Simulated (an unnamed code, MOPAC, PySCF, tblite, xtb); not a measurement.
Potential energy surface of H2B, doublet: map of symmetric stretch and bend. Scanned: B-H bond length and H-B-H angle.

- GFN2-xTB, 300 K electronic temperature (tblite)
- UHF/def2-SVP (PySCF)
- FCI/aug-cc-pVDZ = full CI/aug-cc-pVDZ, frozen core (unnamed code)
- UHF/aug-cc-pVDZ (unnamed code)
- MP2/aug-cc-pVDZ = MP2 on UHF/aug-cc-pVDZ, frozen core run with the unnamed code
- CCSD/aug-cc-pVDZ = CCSD on UHF/aug-cc-pVDZ, frozen core (unnamed code)
- CCSD(T)/aug-cc-pVDZ = CCSD(T) on UHF/aug-cc-pVDZ, frozen core (unnamed code)
- CASSCF(5,6)/aug-cc-pVDZ (unnamed code)
- MRCISD+Q/aug-cc-pVDZ = FIC MRCISD+Q on CASSCF(5,6)/aug-cc-pVDZ, frozen core (unnamed code)
- NEVPT2/aug-cc-pVDZ = SC NEVPT2 on CASSCF(5,6)/aug-cc-pVDZ, frozen core in the unnamed code
- NEVPT4(SD)/aug-cc-pVDZ = FIC NEVPT4(SD) on CASSCF(5,6)/aug-cc-pVDZ, frozen core (unnamed code)
- CCSDT/aug-cc-pVDZ = CCSDT on UHF/aug-cc-pVDZ, frozen core in the unnamed code
- CCSDT(Q)/aug-cc-pVDZ = CCSDT(Q) on UHF/aug-cc-pVDZ, frozen core (unnamed code)
- UKS-BLYP/aug-cc-pVDZ = unrestricted BLYP/aug-cc-pVDZ (unnamed code)
- UKS-B3LYP/aug-cc-pVDZ = unrestricted B3LYP/aug-cc-pVDZ (unnamed code)
- UKS-PBE/aug-cc-pVDZ = unrestricted PBE/aug-cc-pVDZ (unnamed code)
- PM6, unrestricted, heats of formation (MOPAC)
- PM7, unrestricted, heats of formation (MOPAC)
- GFN1-xTB (xtb)
- UKS-B3LYP/6-31G* = unrestricted B3LYP/6-31G*, spherical d (PySCF)
- UKS-LDA (SVWN5)/6-31G* = unrestricted LDA (SVWN5)/6-31G*, spherical d (PySCF)
- UKS-BP86/6-31G* = unrestricted BP86/6-31G*, spherical d run with PySCF
- UMP2/6-31G* = unrestricted MP2 (frozen core)/6-31G*, spherical d (PySCF 2.14.0)

Energies in kcal/mol at chosen points (x: B-H bond length (Å); y: H-B-H angle (°)), relative to x = 1.18, y = 131.09:

```
method                   (1.38, 91.73)  (1.25, 112.35)  (1.30, 118.90)  (1.43, 170.66)  (1.38, 151.54)  (1.55, 140.91)  (1.01, 180)
-----------------------  -------------  --------------  --------------  --------------  --------------  --------------  -----------
GFN2-xTB                          25.4             4.8             8.4            33.4            22.1            45.1         21.3
UHF                               27.3             3.6             5.8            37.0            21.7            48.2         34.2
FCI/aug-cc-pVDZ                   22.8             2.7             4.1            31.1            17.4            39.5         33.7
UHF/aug-cc-pVDZ                   27.1             3.6             5.8            37.4            21.7            47.4         33.1
MP2/aug-cc-pVDZ                   24.9             3.2             5.0            34.5            19.5            43.8         33.1
CCSD/aug-cc-pVDZ                  23.4             2.8             4.3            31.7            17.8            40.5         33.6
CCSD(T)/aug-cc-pVDZ               23.0             2.7             4.2            31.3            17.5            39.8         33.6
CASSCF(5,6)/aug-cc-pVDZ           19.8             1.6             2.5            28.5            15.2            34.8         35.9
MRCISD+Q/aug-cc-pVDZ              22.8             2.7             4.1            31.2            17.5            39.7         33.5
NEVPT2/aug-cc-pVDZ                22.2             2.5             4.0            30.4            17.1            38.8         33.5
NEVPT4(SD)/aug-cc-pVDZ            22.7             2.6             4.1            31.0            17.4            39.6         33.4
CCSDT/aug-cc-pVDZ                 22.8             2.7             4.1            31.1            17.4            39.6         33.7
CCSDT(Q)/aug-cc-pVDZ              22.8             2.7             4.1            31.1            17.4            39.5         33.7
UKS-BLYP/aug-cc-pVDZ              22.3             2.9             4.2            28.8            16.4            38.1         30.0
UKS-B3LYP/aug-cc-pVDZ             24.1             3.4             5.1            31.4            18.2            41.4         29.8
UKS-PBE/aug-cc-pVDZ               21.5             2.5             3.8            27.9            15.7            37.5         31.4
PM6                               32.3             5.4             9.1            43.3            25.9            58.7         30.6
PM7                               20.9             5.8            11.0            33.2            23.4            60.9          8.1
GFN1-xTB                          18.4             1.0             3.7            38.6            21.8            38.6         27.7
UKS-B3LYP/6-31G*                  25.0             3.4             5.5            34.3            20.2            43.7         30.5
UKS-LDA (SVWN5)/6-31G*            21.4             2.3             3.7            28.9            16.4            38.3         32.3
UKS-BP86/6-31G*                   22.2             2.5             4.1            30.5            17.4            39.2         32.0
UMP2/6-31G*                       27.4             3.9             6.3            38.2            22.3            47.7         32.5
```
